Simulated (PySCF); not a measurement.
Gas-phase reaction: Ti(OH)4 + 4 H2 + 4 N2H2 ⇌ Ti(NH2)4 + 4 NH2OH

Energies from PySCF (xtb for GFN2), thermal terms from the rigid-rotor harmonic-oscillator model, ideal gas at 1 bar. † marks an energy on the PBE0/def2-TZVP geometry and frequencies; other levels use their own. 6-31G* has spherical d functions here. All species are closed-shell singlets. B3LYP is the form with VWN-RPA correlation. Ti(OH)4, Ti(NH2)4: computed as isolated molecules; such fragments, hydroxides, amides, oligomers or adducts are transient or little studied in the gas. Warning, point group unlike the PBE0 one: Ti(NH2)4 (GFN2-xTB).

```csv
level,"ΔH°(298 K), kJ"
B3LYP/6-31G*,…
B3LYP/def2-TZVP†,59
GFN2-xTB,…
HF/6-31G*,114
M06-2X/def2-TZVP†,7
PBE/def2-TZVP†,…
```

### Question
Some entries are withheld; supply them.

### Answer

- B3LYP/6-31G*, ΔH°(298 K), kJ: 100
- GFN2-xTB, ΔH°(298 K), kJ: -162
- PBE/def2-TZVP†, ΔH°(298 K), kJ: 25
